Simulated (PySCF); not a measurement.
Gas-phase reaction: Al(CH₃)Cl₂ + 2 C₃H₇ (n-propyl) ⇌ AlH(CH₃)₂ + C₃H₆ (cyclic) + 2 CH₂Cl

Energies from PySCF, thermal terms from the rigid-rotor harmonic-oscillator model, ideal gas at 1 bar. † marks an energy on the PBE0/def2-TZVP geometry and frequencies; other levels use their own. Open shells (unrestricted): C₃H₇ (n-propyl) (multiplicity 2), CH₂Cl (multiplicity 2); the rest are closed-shell singlets. Al(CH₃)Cl₂, AlH(CH₃)₂, CH₂Cl: computed as isolated molecules; such fragments, hydroxides, amides, oligomers or adducts are transient or little studied in the gas.

PBE0/def2-TZVP gives ΔH°(298 K) = 498 kJ.

Question: What do PBE0/def2-SVP†, PBE/def2-SVP, ωB97M-V/def2-TZVP† give?

Answer: PBE0/def2-SVP†: 525 kJ; PBE/def2-SVP: 502 kJ; ωB97M-V/def2-TZVP†: 506 kJ. For scale, ΔH°(298 K) is 498 kJ at this level, 506 kJ at ωB97M-V/def2-TZVP†, and runs from 470 to 546 kJ over the 18 levels computed († marks an energy on the PBE0/def2-TZVP geometry).
